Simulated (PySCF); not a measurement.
Gas-phase reaction: GeO₂ + 4 Ge₂H₆ → 2 O + 3 Ge₃H₈

Energies from PySCF, thermal terms from the rigid-rotor harmonic-oscillator model, ideal gas at 1 bar. † marks an energy on the PBE0/def2-TZVP geometry and frequencies; other levels use their own. MP2 and CCSD(T) freeze the core. 6-31G* has spherical d functions here. Open shells (unrestricted): O (multiplicity 3, electronic degeneracy 9); the rest are closed-shell singlets. Spin-orbit splitting is ignored; it lowers the true energy and changes the entropy of O. Ge: all electrons, no relativistic terms. GeO₂: computed as isolated molecules; such fragments, hydroxides, amides, oligomers or adducts are transient or little studied in the gas. MP2 isn't extrapolated to the basis-set limit; its ΔH°(298 K) is 602.9 kJ in def2-SVP and 666.3 kJ in def2-TZVPP. CCSD(T) isn't extrapolated to the basis-set limit. The harmonic model lacks anharmonicity and excited electronic states, which grow with temperature; levels with a mode under 35 cm⁻¹ are left out. Internal rotation in Ge₂H₆, Ge₃H₈ is treated as a harmonic vibration of one conformer, which makes the entropy rough. Warning, large T1 diagnostic: GeO₂ (CCSD(T)/def2-SVP†).

ΔH° and ΔS° at 298 K: CCSD(T)/def2-SVP† 521 kJ, 39 J/K; HF/6-31G* 59 kJ, 37 J/K; M06-2X/def2-TZVP† 601 kJ, 39 J/K; MP2/def2-TZVPP† 666 kJ, 39 J/K; PBE0/def2-QZVP† 577 kJ, 39 J/K; r2SCAN/def2-TZVP† 611 kJ, 39 J/K.

Problem. With the heat capacities included, give log10 K (1 bar) at 1200, 1400, 1600, 2000, 2500 K from CCSD(T)/def2-SVP†, HF/6-31G*, M06-2X/def2-TZVP†, MP2/def2-TZVPP†, PBE0/def2-QZVP†, r2SCAN/def2-TZVP†.

Solution. 
```json
[
 {"T (K)": "1200", "CCSD(T)/def2-SVP†": "-19.6", "HF/6-31G*": "0.4", "M06-2X/def2-TZVP†": "-23.1", "MP2/def2-TZVPP†": "-26.0", "PBE0/def2-QZVP†": "-22.1", "r2SCAN/def2-TZVP†": "-23.6"},
 {"T (K)": "1400", "CCSD(T)/def2-SVP†": "-16.2", "HF/6-31G*": "0.9", "M06-2X/def2-TZVP†": "-19.2", "MP2/def2-TZVPP†": "-21.7", "PBE0/def2-QZVP†": "-18.4", "r2SCAN/def2-TZVP†": "-19.6"},
 {"T (K)": "1600", "CCSD(T)/def2-SVP†": "-13.7", "HF/6-31G*": "1.3", "M06-2X/def2-TZVP†": "-16.3", "MP2/def2-TZVPP†": "-18.4", "PBE0/def2-QZVP†": "-15.5", "r2SCAN/def2-TZVP†": "-16.6"},
 {"T (K)": "2000", "CCSD(T)/def2-SVP†": "-10.0", "HF/6-31G*": "1.9", "M06-2X/def2-TZVP†": "-12.1", "MP2/def2-TZVPP†": "-13.8", "PBE0/def2-QZVP†": "-11.5", "r2SCAN/def2-TZVP†": "-12.4"},
 {"T (K)": "2500", "CCSD(T)/def2-SVP†": "-7.1", "HF/6-31G*": "2.5", "M06-2X/def2-TZVP†": "-8.7", "MP2/def2-TZVPP†": "-10.1", "PBE0/def2-QZVP†": "-8.2", "r2SCAN/def2-TZVP†": "-8.9"}
]
```
